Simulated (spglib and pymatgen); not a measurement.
## CuTeAs in Pnma

Space group Pnma (No. 62); a = 12.3424 Å, b = 4.1922 Å, c = 5.7238 Å, α = 90.00°, β = 90.00°, γ = 90.00°

| atom | site | symmetry | x | y | z |
|---|---|---|---|---|---|
| Cu | 4c | .m. | 0.1633 | 0.7500 | 0.3894 |
| Te | 4c | .m. | 0.1651 | 0.2500 | 0.6381 |
| As | 4c | .m. | 0.0177 | 0.7500 | 0.1253 |

### Question
Generate every atomic position in the conventional cell.

### Answer
12 atoms, in fractional coordinates:

```csv
atom,x,y,z
Cu,0.1633,0.7500,0.3894
Cu,0.3367,0.2500,0.8894
Cu,0.6633,0.7500,0.1106
Cu,0.8367,0.2500,0.6106
Te,0.1651,0.2500,0.6381
Te,0.3349,0.7500,0.1381
Te,0.6651,0.2500,0.8619
Te,0.8349,0.7500,0.3619
As,0.0177,0.7500,0.1253
As,0.4823,0.2500,0.6253
As,0.5177,0.7500,0.3747
As,0.9823,0.2500,0.8747
```

Structure: Materials Project mp-1184180, relaxed with DFT. Worked out with spglib and pymatgen to 0.01 Å.
